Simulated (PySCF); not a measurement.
Gas-phase reaction: 3 C3H5 (allyl) → 3 CH3 + C6H6

Computed with PySCF and rigid-rotor harmonic-oscillator thermochemistry at 1 bar. Table values come from the NASA 1993 polynomials. S°(298 K) at PBE0/def2-TZVP differs from the NASA 1993 table for C3H5 (allyl) (-17 J/mol/K); whether the harmonic model or the table's entry is off was not settled. † marks an energy on the PBE0/def2-TZVP geometry and frequencies; other levels use their own. MP2 and CCSD(T) freeze the core. 6-31G* has spherical d functions here. Open shells (unrestricted): C3H5 (allyl) (multiplicity 2), CH3 (multiplicity 2); the rest are closed-shell singlets. B3LYP is the form with VWN-RPA correlation. MP2 isn't extrapolated to the basis-set limit; its ΔH°(298 K) is -93.1 kJ in def2-SVP and -97.3 kJ in def2-TZVPP. CCSD(T) isn't extrapolated to the basis-set limit. The harmonic model lacks anharmonicity and excited electronic states, which grow with temperature; levels with a mode under 35 cm⁻¹ are left out. The table's entry may be an old estimate for C3H5 (allyl) (not checked at source). Warning, spin contamination: C3H5 (allyl) (CCSD(T)/def2-SVP†, HF/def2-TZVP†, MP2/def2-TZVPP†).

```csv
level,"ΔH°(298 K), kJ",minus table,"ΔG°(1000 K), kJ"
table,16.6,-,-10.6
B3LYP/6-31G*,31.0,14.4,-51.0
BLYP/def2-TZVP†,44.5,27.9,-35.1
CCSD(T)/def2-SVP†,6.6,-10.0,-73.0
HF/def2-TZVP†,42.8,26.2,-36.8
M06-2X/def2-TZVP†,8.6,-8.0,-71.0
MP2/def2-TZVPP†,-97.3,-113.9,-176.8
PBE/def2-TZVP†,36.9,20.3,-42.7
r2SCAN/def2-TZVP†,21.6,5.0,-57.9
ωB97M-V/def2-TZVP†,21.0,4.4,-58.5
ωB97X-V/def2-TZVP†,26.5,9.9,-53.0
```
